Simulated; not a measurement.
Eight cases of bond dissociation energy of first-row species (electronic energies, kJ/mol), geometries: B3LYP-D3(BJ)/def2-TZVP. Functionals by the program in def2-TZVPD; columns hold the difference against the high level (AFQMC by cisd_afqmc): A = CCSD(T)/CBS(cc-pVQZ,cc-pV5Z) + [CCSDT(Q) - CCSD(T)]/cc-pVDZ + core + X2C; B = CCSD(T)/CBS(cc-pVQZ,cc-pV5Z) + [CCSDT(Q) - CCSD(T)]/cc-pVQZ + [CCSDTQ - CCSDT(Q)]/cc-pVDZ + core + X2C; C = CCSD(T)/CBS(cc-pVTZ,cc-pVQZ) + [CCSDT(Q) - CCSD(T)]/cc-pVDZ + core + X2C. The cases were drawn at random from those of this class that have a high level and all functionals, leaving out states under which another spin lies or may lie. Left out are anions, K, Ca, elements past Kr, ionisation of Li, Na and Mg, pi-pi* triplets of linear molecules and other triplets made from a closed-shell parent. Runs that doubt their state, and full CI more than 15 mEh from coupled cluster, are set aside; a case stays where another high level and all functionals remain. AFQMC serves as high level only in triple zeta or larger, with a steady walk, a bar under 0.8 kcal/mol and agreement with other high levels or trials where they ran; where none ran, an unstable determinant or (outside 3d species) a high T1 diagnostic also bars it, so strongly correlated cases are thinned. No case was kept or dropped by the size of a functional's miss. Each difference is the functional minus the high level; affinities count positive where energy is released, gaps as the second state minus the first. UHF or UKS for unpaired electrons; spin-orbit terms are left out. CBS(X,Y): correlation extrapolated as X^-3, Hartree-Fock from the larger set (Q,5: extrapolated as (X+1)exp(-9√X)). A bracket is a step between two methods taken in the basis named. The functionals are non-relativistic, so their misses hold any scalar relativity. Double hybrids freeze cores in their MP2 part. '+ core + X2C': CCSD(T) terms for core correlation (cc-pwCVTZ) and scalar relativity (cc-pVTZ-DK). Where a partner has so few electrons that a lower coupled-cluster level is exact, that level stands in. The UHF reference of CN ([C]#N, doublet) is spin-contaminated (<S^2> up to 0.37 over the pure value in the sets run). The UHF reference of CN ([C-]#[N+], doublet) is spin-contaminated (<S^2> up to 0.37 over the pure value in the sets run).

```json
[
 {"case": "C2H4O2 (SMILES C(=O)(O)C) → C2H3O (SMILES C[C]=O, doublet) + HO (SMILES [OH], doublet)", "level": "C", "value": "480.1", "PBE": "-1.9", "B2PLYP": "-18.6", "CAM-B3LYP": "-15.8"},
 {"case": "BN2H4F (SMILES NB(N)F) → BNH2F (SMILES F[B]N, doublet) + NH2 (SMILES [NH2], doublet)", "level": "C", "value": "567.3", "PBE": "-23.8", "B2PLYP": "-17.3", "CAM-B3LYP": "-14.4"},
 {"case": "C2H6O (methoxymethane, SMILES COC) → CH3 (SMILES [CH3], doublet) + CH3O (SMILES C[O], doublet)", "level": "C", "value": "379.8", "PBE": "-16.6", "B2PLYP": "-18.6", "CAM-B3LYP": "-22.9"},
 {"case": "CHN (formonitrile, SMILES C#N) → CN (SMILES [C]#N, doublet) + H (doublet)", "level": "B", "value": "552.3", "PBE": "-13.9", "B2PLYP": "2.8", "CAM-B3LYP": "18.6"},
 {"case": "C3H5N (SMILES [C-]#[N+]CC) → C2H5 (SMILES [CH2]C, doublet) + CN (SMILES [C-]#[N+], doublet)", "level": "A", "value": "430.6", "PBE": "-7.1", "B2PLYP": "-0.5", "CAM-B3LYP": "17.2"},
 {"case": "C3H6O (SMILES C[C@H]1CO1) → CH3 (SMILES [CH3], doublet) + C2H3O (SMILES [CH]1CO1, doublet)", "level": "C", "value": "430.0", "PBE": "-16.9", "B2PLYP": "-19.1", "CAM-B3LYP": "-20.3"},
 {"case": "CH5N (methanamine, SMILES CN) → CH4N (SMILES C[NH], doublet) + H (doublet)", "level": "A", "value": "451.1", "PBE": "-20.0", "B2PLYP": "-14.4", "CAM-B3LYP": "-12.5"},
 {"case": "CHN (methanidylidyneazanium, SMILES [C-]#[NH+]) → CN (SMILES [C-]#[N+], doublet) + H (doublet)", "level": "B", "value": "488.9", "PBE": "-13.5", "B2PLYP": "1.1", "CAM-B3LYP": "25.9"}
]
```

Over these rows, PBE: mean -14.2, mean absolute 14.2, median absolute 15.2, largest -23.8; B2PLYP: mean -10.6, mean absolute 11.6, median absolute 15.8, largest -19.1; CAM-B3LYP: mean -3.0, mean absolute 18.5, median absolute 17.9, largest +25.9 kJ/mol. PBE lies above in 0 and below in 8 of the eight.
